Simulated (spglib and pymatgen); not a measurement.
## Zr2N2O: one structure

```cif
data_N16O8Zr16
_chemical_formula_sum 'Zr16 N16 O8'
_space_group_name_H-M_alt 'P1'
_space_group_IT_number 1
_space_group_name_Hall 'P 1'
_cell_length_a 8.78027
_cell_length_b 8.78839
_cell_length_c 8.79714
_cell_angle_alpha 109.493
_cell_angle_beta 109.443
_cell_angle_gamma 109.383
loop_
_atom_site_label
_atom_site_type_symbol
_atom_site_symmetry_multiplicity
_atom_site_Wyckoff_symbol
_atom_site_fract_x
_atom_site_fract_y
_atom_site_fract_z
_atom_site_occupancy
Zr1 Zr 1 a 0.02960 0.24390 0.78280 1
Zr2 Zr 1 a 0.51710 0.51070 0.01320 1
Zr3 Zr 1 a 0.74870 0.21830 0.96890 1
Zr4 Zr 1 a 0.25100 0.29470 0.53700 1
Zr5 Zr 1 a 0.71680 0.47490 0.75450 1
Zr6 Zr 1 a 0.22020 0.96760 0.75530 1
Zr7 Zr 1 a 0.00640 0.00270 0.99130 1
Zr8 Zr 1 a 0.46480 0.74640 0.70890 1
Zr9 Zr 1 a 0.53830 0.25270 0.28420 1
Zr10 Zr 1 a 0.49220 0.98500 0.49400 1
Zr11 Zr 1 a 0.98820 0.48580 0.49190 1
Zr12 Zr 1 a 0.78100 0.03530 0.25620 1
Zr13 Zr 1 a 0.28150 0.52990 0.25090 1
Zr14 Zr 1 a 0.74450 0.71170 0.46370 1
Zr15 Zr 1 a 0.25120 0.78990 0.04080 1
Zr16 Zr 1 a 0.96440 0.74510 0.20660 1
N1 N 1 a 0.46730 0.01370 0.74150 1
N2 N 1 a 0.51020 0.54350 0.77200 1
N3 N 1 a 0.96560 0.73120 0.95820 1
N4 N 1 a 0.22830 0.48960 0.45800 1
N5 N 1 a 0.77180 0.50950 0.54350 1
N6 N 1 a 0.98950 0.26030 0.53410 1
N7 N 1 a 0.95840 0.97000 0.72690 1
N8 N 1 a 0.54820 0.77530 0.51630 1
N9 N 1 a 0.22860 0.76100 0.27300 1
N10 N 1 a 0.02810 0.27120 0.03950 1
N11 N 1 a 0.27070 0.04150 0.02940 1
N12 N 1 a 0.48310 0.45300 0.22210 1
N13 N 1 a 0.76210 0.27210 0.22740 1
N14 N 1 a 0.53360 0.98950 0.26370 1
N15 N 1 a 0.73350 0.77200 0.23970 1
N16 N 1 a 0.74030 0.46610 0.01130 1
O1 O 1 a 0.25880 0.53310 0.98010 1
O2 O 1 a 0.27070 0.22910 0.76360 1
O3 O 1 a 0.23600 0.72690 0.77160 1
O4 O 1 a 0.72840 0.95220 0.97070 1
O5 O 1 a 0.77150 0.24040 0.72300 1
O6 O 1 a 0.45120 0.22500 0.48940 1
O7 O 1 a 0.05080 0.03890 0.27390 1
O8 O 1 a 0.01750 0.74010 0.47090 1
```

List the strongest reflections for Co Kα radiation (λ = 1.79026 Å).

Simulated powder pattern, Co Kα, λ = 1.79026 Å (kinematic, ideal powder, no thermal factors, no anomalous dispersion; the 30 strongest lines at most, above 1 %, up to 2θ = 90°):

```csv
2θ (°),I/Imax (%),hkl
24.92,19,(0 -1 2)+(101)
24.94,12,(1 1 -2)+(-1 0 2)
24.96,13,(1 -2 0)+(1 -2 1)
24.98,7.4,(2 -1 0)+(-2 1 1)
35.53,98,(111)
35.55,99,(1 1 -3)
35.58,99,(1 -3 1)
35.62,100,(-3 1 1)
41.29,39,(2 2 -2)
41.30,37,(2 -2 2)
41.31,36,(-2 2 2)
43.91,8.7,(1 -2 3)+(2 -1 2)
43.93,5.9,(-2 1 3)+(2 2 -3)
53.38,6.3,(031)+(0 -1 4)
53.42,15,(0 -4 1)+(-3 0 4)
59.76,24,(004)
59.80,24,(040)
59.82,25,(0 -4 4)
59.84,25,(400)
59.87,25,(-4 0 4)
59.93,25,(4 -4 0)
65.82,6.3,(3 3 -2)+(3 -2 3)
71.52,8.2,(-1 3 3)
71.53,26,(3 3 -1)+(3 -1 3)
71.56,17,(1 5 -3)+(-3 1 5)
71.57,9.4,(3 3 -5)
71.63,27,(5 1 -3)+(3 -5 3)
71.66,8.9,(5 -3 1)
71.68,8.9,(-5 3 3)
89.70,6.1,(4 4 -4)
```

Structure: Materials Project mp-675993, relaxed with DFT. (spglib and pymatgen; tolerance 0.01 Å.)
